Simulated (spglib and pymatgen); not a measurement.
Zr₈Ni₂₁ structure problem

```cif
data_Ni21Zr8
_chemical_formula_sum 'Zr8 Ni21'
_space_group_name_H-M_alt 'P-1'
_space_group_IT_number 2
_space_group_name_Hall '-P 1'
_cell_length_a 6.45119
_cell_length_b 8.08198
_cell_length_c 8.56680
_cell_angle_alpha 75.350
_cell_angle_beta 68.026
_cell_angle_gamma 75.325
loop_
_atom_site_label
_atom_site_type_symbol
_atom_site_symmetry_multiplicity
_atom_site_Wyckoff_symbol
_atom_site_fract_x
_atom_site_fract_y
_atom_site_fract_z
_atom_site_occupancy
Zr1 Zr 2 i 0.56700 0.03760 0.24750 1
Zr2 Zr 2 i 0.24740 0.55970 0.60730 1
Zr3 Zr 2 i 0.24830 0.43650 0.03380 1
Zr4 Zr 2 i 0.06940 0.90440 0.31450 1
Ni1 Ni 1 a 0.00000 0.00000 0.00000 1
Ni2 Ni 2 i 0.90200 0.24060 0.15250 1
Ni3 Ni 2 i 0.71330 0.11460 0.47020 1
Ni4 Ni 2 i 0.48470 0.38270 0.24430 1
Ni5 Ni 2 i 0.48470 0.70780 0.27430 1
Ni6 Ni 2 i 0.09920 0.27980 0.84580 1
Ni7 Ni 2 i 0.11910 0.55520 0.34860 1
Ni8 Ni 2 i 0.13630 0.21270 0.34240 1
Ni9 Ni 2 i 0.30340 0.24530 0.54140 1
Ni10 Ni 2 i 0.31640 0.09880 0.03580 1
Ni11 Ni 2 i 0.31760 0.74380 0.04800 1
```

**Question.** Compute the powder pattern for Cu Kα1 radiation (λ = 1.54056 Å).

**Answer.** Simulated powder pattern, Cu Kα1, λ = 1.54056 Å (kinematic, ideal powder, no thermal factors, no anomalous dispersion; the 30 strongest lines at most, above 1 %, up to 2θ = 90°):

```tsv
2θ (°)	d (Å)	I/Imax (%)	hkl
34.38	2.607	16	(003)
35.88	2.501	21	(213)
38.39	2.343	17	(032)
38.79	2.319	11	(0 -3 1)
38.93	2.312	11	(-2 1 1)
40.13	2.245	13	(1 2 -2)
40.74	2.213	13	(1 -3 0)
40.90	2.205	91	(1 3 -1)
41.19	2.190	11	(2 2 -1)
41.20	2.189	16	(133)
41.69	2.165	17	(2 -2 1)
42.10	2.145	92	(-1 3 1)
42.41	2.130	31	(230)
42.74	2.114	10	(1 -3 1)
42.99	2.102	17	(2 -1 3)+(-1 1 3)
43.22	2.092	85	(233)
43.65	2.072	98	(104)
43.94	2.059	18	(322)
44.14	2.050	21	(124)
44.18	2.048	97	(-2 0 2)
44.21	2.047	100	(302)
44.95	2.015	16	(141)
46.93	1.935	10	(-1 2 3)
47.74	1.904	26	(1 -3 2)
49.63	1.835	13	(331)
60.50	1.529	15	(2 -3 3)
63.06	1.473	13	(431)
63.97	1.454	14	(035)
76.05	1.250	11	(426)
80.52	1.192	11	(-1 0 6)
```

Coordinates from mp-30260 of the Materials Project (computed, not measured). Worked out with spglib and pymatgen to 0.01 Å.
